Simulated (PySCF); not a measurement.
Gas-phase reaction: 2 C2H5OH + C6H6 ⇌ CO2 + 3 C3H6 (cyclic)

Method: PySCF energies plus ideal-gas RRHO corrections (1 bar). Table values come from the NASA 1993 polynomials. † marks an energy on the PBE0/def2-TZVP geometry and frequencies; other levels use their own. MP2 and CCSD(T) freeze the core. All species are closed-shell singlets. B3LYP is the form with VWN-RPA correlation. For this reaction the table lies outside the span of B3LYP, M06-2X, MP2, r2SCAN, ωB97M-V, ωB97X-V in their largest bases here; which side is off was not settled. MP2 isn't extrapolated to the basis-set limit. CCSD(T) isn't extrapolated to the basis-set limit.

```csv
level,"ΔH°(298 K), kJ"
table,153.4
B3LYP/def2-TZVP†,137.2
CCSD(T)/def2-SVP†,109.0
HF/def2-TZVP†,?
M06-2X/def2-TZVP†,?
MP2/def2-SVP†,?
PBE/def2-SVP,102.6
PBE/def2-TZVP†,111.4
PBE0/def2-SVP†,114.8
PBE0/def2-TZVP,119.2
r2SCAN/def2-TZVP†,126.4
ωB97M-V/def2-TZVP†,?
```

Q: Complete the blanks.

A: 
- HF/def2-TZVP†, ΔH°(298 K), kJ: 126.4
- M06-2X/def2-TZVP†, ΔH°(298 K), kJ: 115.9
- MP2/def2-SVP†, ΔH°(298 K), kJ: 96.2
- ωB97M-V/def2-TZVP†, ΔH°(298 K), kJ: 130.9
